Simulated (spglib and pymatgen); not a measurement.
A powder of Ba₂V(SiO₄)₂ is tetragonal.

Simulated powder pattern, Cu Kα, λ = 1.54184 Å (kinematic, ideal powder, no thermal factors, no anomalous dispersion; the 18 strongest lines at most, above 1 %, up to 2θ = 90°):

```
2θ (°)  I/Imax (%)
------  ----------
16.87         10.0
22.46           10
23.36           16
26.95           39
28.95          100
33.27           24
34.12           14
41.77           21
43.83           17
45.17          9.0
47.29           17
48.40           13
48.55           14
56.69           10
57.80          7.3
57.95           13
61.21          9.4
70.49          8.2
```

What lattice and cell parameters give these lines?

Centring P, a = 8.5162 Å, b = 8.5162 Å, c = 5.2549 Å, α = 90.00°, β = 90.00°, γ = 90.00°. Lines: 16.87° (001), 22.46° (111), 23.36° (210), 26.95° (201), 28.95° (211), 33.27° (310), 34.12° (002), 41.77° (212), 43.83° (410), 45.17° (330), 47.29° (411), 48.40° (312), 48.55° (331), 56.69° (412), 57.80° (332), 57.95° (213), 61.21° (521), 70.49° (413). The structure behind the pattern has space group P4bm (No. 100); the lines alone need not fix it.

Coordinates from mp-19179 of the Materials Project (computed, not measured). Worked out with spglib and pymatgen to 0.01 Å.
